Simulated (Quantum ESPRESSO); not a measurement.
```
CELL_PARAMETERS angstrom
      0.00000     4.66509     4.66509
      4.66509     0.00000     4.66509
      4.66509     4.66509     0.00000
ATOMIC_POSITIONS crystal
  K  0.50000 0.50000 0.50000
  Cs 0.25000 0.25000 0.25000
  Cs 0.75000 0.75000 0.75000
  Sc 0.00000 0.00000 0.00000
  F  0.78077 0.21923 0.21923
  F  0.21923 0.78077 0.78077
  F  0.21923 0.78077 0.21923
  F  0.78077 0.21923 0.78077
  F  0.21923 0.21923 0.78077
  F  0.78077 0.78077 0.21923
```
The geometry is a computed Materials Project entry, not a measured one. It is Cs2KScF6 in Fm-3m; whether this form has been observed was not checked. Stability against distortions was not tested. The run has no spin polarisation.

A lattice sum over point charges, one formal value an element (Cs +1, K +1, Sc +3, F -1), with no Sternheimer factor, costs far less than a self-consistent run. Taken along the main axis of each site's self-consistent tensor, it gives:

```csv
site,"V along that axis, point charges (a.u.)"
"F (atoms 5, 6, 7, 8, 9, 10)",0.088
```

**Question.** How do the values of the PAW reconstruction of the field gradient on a scalar-relativistic PBE ground state (a modified build of Quantum ESPRESSO, JTH datasets) compare?

**Answer.** 
| site | Vzz, PAW (a.u.) | PAW over point charges |
|---|---|---|
| F | 0.228 | 2.6 |
  Cores are frozen. Against all-electron runs on small test molecules, this scheme's |Vzz| missed by −6 to +4 % (−29 % in KF) on F.
